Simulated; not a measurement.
A self-consistent single point of MgH2 (P1, 6 atoms in the cell) with the unnamed code.

Method: PBE0, PAW files made with PBE (plane waves; the unnamed code).

```
MgH2
1.0
    4.47669     0.00000     0.00000
    0.00000     4.47669     0.00000
    0.00000     0.00000     2.99254
Mg H
2 4
Direct
  0.50411   0.48857   0.47745
  0.01174   0.01331   0.00468
  0.68590   0.68240   0.99716
  0.29545   0.31195   0.01385
  0.80524   0.20249   0.49458
  0.19756   0.80128   0.51228
```

Reference input (self-consistent single point, DFT, PBE0, plane waves, PAW files made with PBE): basis.ecutwfc = 420 eV; kpoints.mp_grid.grid = 4 4 6; hamiltonian.xc = pbe0; hamiltonian.pseudopotentials = {kind: paw} (the program's default PAW files); scf.occupations.method = fixed. This run's input differs from it in these lines:

Input for the unnamed code:
```diff
@@ -15,3 +15,3 @@
 kpoints:
-  mp_grid: { grid: [4, 4, 6] }
+  mp_grid: { grid: [4, 4, 5] }
 hamiltonian:
```

Output (repeated stretches shortened):

```
   [... inner SCF lines left out ...]
SCF 1 stopped early in 3 iterations: F = -3912.094388 eV  dr2 = 1.72e-3
Functional: x = 0.75 pbe(κ = 0.804, μ = 0.2195149727645171) + 0.25 exact, c = pbe(β = 0.06672455060314922)
Exchange kernel: α = 0.2500, full range, Wigner–Seitz truncation, v(0) = 9715.4262 eV·Å³, q-mesh 4×4×5, nearest image of the exchange supercell L = 14.96 Å, …
SCF 2 stopped early in 7 iterations: F = -3913.339893 eV  dr2 = 1.01e-6
hybrid outer 1: dexx = +5.868e-3 eV, tail = 6.28e-5 eV
Exchange kernel: α = 0.2500, full range, Wigner–Seitz truncation, v(0) = 9715.4262 eV·Å³, q-mesh 4×4×5, nearest image of the exchange supercell L = 14.96 Å, …
SCF 3 converged in 5 iterations: F = -3913.339803 eV  dr2 = 7.17e-10
hybrid outer 2: dexx = +5.382e-7 eV, tail = 3.19e-8 eV, Δε = 2.60e-3 eV (about 1.26e-4 eV left of the loop's levels), ΔF = 7.57e-4 eV/Å (tail 5.00e-4)
hybrid SCF converged: 2 outer / 12 inner (+3 warm-up), last move |dexx| = 5.38e-7 eV, tail = 3.19e-8 eV
Stability not checked (fock_operator)
Free energy (F): -3913.339803 eV
Frozen-core exchange: fock
Internal energy: -3913.339803 eV  (E = F + TS)
E sigma→0 (E₀):  -3913.339803 eV
Fermi energy:    0.788610 eV
--- Forces (eV/Å), atoms counted from 1 ---
  atom   1  Mg    -0.12305320     0.39224219     0.50602527
  atom   2  Mg    -0.33118438    -0.53958183    -0.02881393
  atom   3  H      0.31246885     0.33449561    -0.16372864
  atom   4  H      0.07361049    -0.05031962    -0.31799542
  atom   5  H      0.12950072    -0.24169788     0.09859609
  atom   6  H     -0.06132109     0.10486935    -0.09410668
--- Stress (GPa, compression-positive) ---
        1.064040       0.276884       0.022098
        0.276885       0.853742       0.186112
        0.022101       0.186110       0.792016
  P = ⅓ Tr σ = 0.9033 GPa (9.033 kbar)
  The stress holds the Pulay correction. Without it, at fixed plane waves, as pw.x and ABINIT print it: P = 0.8141 GPa
```

The run converged, with 15 iterations in all over 3 SCF loops. Against the reference run the free energy hardly moves (within 1 meV/atom), the pressure stays at 0.90 GPa, the largest force stays at 0.652 eV/Å and the gap on the mesh goes from 5.649 to 6.058 eV.

The starting cell comes from a database of computed structures (which also holds hypothetical and non-ambient phases and stackings), without a prior relaxation at this level. Its atoms were displaced at random from the sites of space group no. 136. The unnamed code's pressure includes its estimate of the finite-basis (Pulay) stress. Another mesh or the band path of this cell gives a smaller gap, so this value is not converged in the mesh.

Cost on one core of a shared machine: roughly 80 s.
